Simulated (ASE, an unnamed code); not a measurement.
Mg (hcp), cell Mg64, started from the crystal [in the CHGNet run: it stayed crystalline; mean temperature 298 K (target 300 K); density 1.72 g/cm³], 300 K. 6 frames were taken from MD with ASE with the machine-learned potential CHGNet 0.3.0 and computed both with PBE in the unnamed code and with the machine-learned potential CHGNet 0.3.0.

- plane-wave cutoff: 420 eV
- k-points: one point, (1/4, 1/4, 1/4)
- Fermi-Dirac width: 0.086 eV
- spin: not polarised; no spin-orbit coupling

The cell was prepared with CHGNet: settle: 800 steps of 2.0 fs, 300 K, Langevin with a Berendsen-type barostat every 10 steps; hold: 300 steps, 300 K, NVT (Langevin) at the mean cell. The single k-point off the zone centre breaks the cell's symmetry and adds a spurious shear stress. A crystal that survives a few picoseconds in a small periodic cell needn't be the stable phase at this temperature. On the run's last frame a denser k-mesh moved the forces by 0.020 eV/Å rms, the static pressure by -0.02 GPa and the free energy by -10 meV/atom, which is about how far such values are converged.

Task: Estimate the errors of the potential against DFT for these frames.

Result: 
The rms force component in DFT is 0.31 eV/Å. The rms force difference, CHGNet less DFT is 0.101 eV/Å and the relative force difference is 33 %. The slope of CHGNet against DFT forces comes out as 0.68, the rms difference of relative energies comes out as 1.4 meV/atom and the spread of DFT energies over the frames is 3.5 meV/atom. The static pressure, CHGNet less DFT comes out as -0.42 GPa.
Forces are off by 33 % of their rms size. The potential was trained on another code's PBE and PBE+U relaxation paths of database crystals (MPtrj), so part of the difference is that of settings: a denser k-mesh moves the DFT forces of one frame by 0.020 eV/Å rms and its pressure by -0.02 GPa.
